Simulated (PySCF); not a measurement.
A structure optimised at PBE-D3(BJ)/def2-TZVP, used in a PySCF frequency run:

```xyz
7

C      1.2263     0.1035     0.2181
C     -0.2239     0.3175     0.3529
F     -0.9388    -0.4340    -0.6028
H      1.6055    -0.8870    -0.0301
H      1.9306     0.8968     0.4631
H     -0.4977     1.3785     0.2217
H     -0.6042    -0.0079     1.3440
```
Charge 0, spin multiplicity 2.

Question: Write its SMILES and formula.

Answer: [CH2]CF, C₂H₄F

Question: What are its rotational constants (standard atomic weights)?

Answer: 41.020, 9.8656, 8.5207 GHz
